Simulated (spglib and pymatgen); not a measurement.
**LaSi$_{2}$Ni$_{9}$: a form to analyse**

A powder of LaSi2Ni9 is tetragonal.

Simulated powder pattern, Cu Kα, λ = 1.54184 Å (kinematic, ideal powder, no thermal factors, no anomalous dispersion; the 18 strongest lines at most, above 1 %, up to 2θ = 90°):

```csv
2θ (°),I/Imax (%)
25.53,16
30.76,18
31.52,15
35.85,24
40.39,13
40.90,79
40.99,100
44.70,26
47.04,20
48.39,42
50.75,21
55.65,9.2
62.05,13
62.50,13
68.22,8.5
74.54,25
84.70,9.8
88.66,13
```

Task: What lattice and cell parameters give these lines?

Result: Centring I, a = b = 9.868 Å, c = 6.214 Å, α = β = γ = 90.00°. Lines: 25.53° (220), 30.76° (301), 31.52° (112), 35.85° (321), 40.39° (411), 40.90° (420), 40.99° (312), 44.70° (103), 47.04° (402), 48.39° (501)+(431), 50.75° (422), 55.65° (323), 62.05° (541), 62.50° (532), 68.22° (701), 74.54° (552)+(712), 84.70° (534), 88.66° (840). The structure behind the pattern has space group I4₁/amd, origin choice 1 (No. 141); the lines alone need not fix it.

Structure: Materials Project mp-1190732, relaxed with DFT. By spglib and pymatgen, symprec 0.01 Å.
